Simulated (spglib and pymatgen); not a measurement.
This cell was written in a non-standard basis with a shifted origin.

```
YAl3Ni2
1.0
    8.97913     0.00000     0.00000
    4.48957    -7.77615    -4.03672
    8.97913     0.00000    -4.03672
Al Ni Y
9 6 3
Direct
  0.42481   0.39855   0.81936
  0.12809   0.89855   0.81936
  0.12809   0.39855   0.31936
  0.42481   0.69526   0.52265
  0.83138   0.39855   0.81936
  0.62809   0.89855   0.81936
  0.12809   0.10184   0.11608
  0.12809   0.69526   0.52265
  0.83138   0.10184   0.11608
  0.26575   0.21738   0.50053
  0.99043   0.57972   0.13819
  0.80926   0.76089   0.95702
  0.44692   0.57972   0.13819
  0.44692   0.03621   0.68170
  0.80926   0.21738   0.50053
  0.46143   0.06522   0.15269
  0.62809   0.39855   0.31936
  0.79476   0.73188   0.48603
```

**Question.** Determine the space group and list the independent atoms.

**Answer.** Hexagonal, point group 6/mmm, Pearson symbol hP18; the primitive cell holds 18 atoms. Sites, in one of the equivalent choices of origin:

Space group P6/mmm (No. 191); a = b = 8.9791 Å, c = 4.0367 Å, α = β = 90.00°, γ = 120.00°

```csv
atom,site,symmetry,x,y,z
Y,2d,-6m2,0.3333,0.6667,0.5000
Y,1a,6/mmm,0.0000,0.0000,0.0000
Al,6k,m2m,0.2967,0.2967,0.5000
Al,3f,mmm,0.0000,0.5000,0.0000
Ni,6l,mm2,0.1812,0.3623,0.0000
```

The structure is the DFT-relaxed one (GGA, GGA+U or r2SCAN) of Materials Project entry mp-5063. By spglib and pymatgen, symprec 0.01 Å.
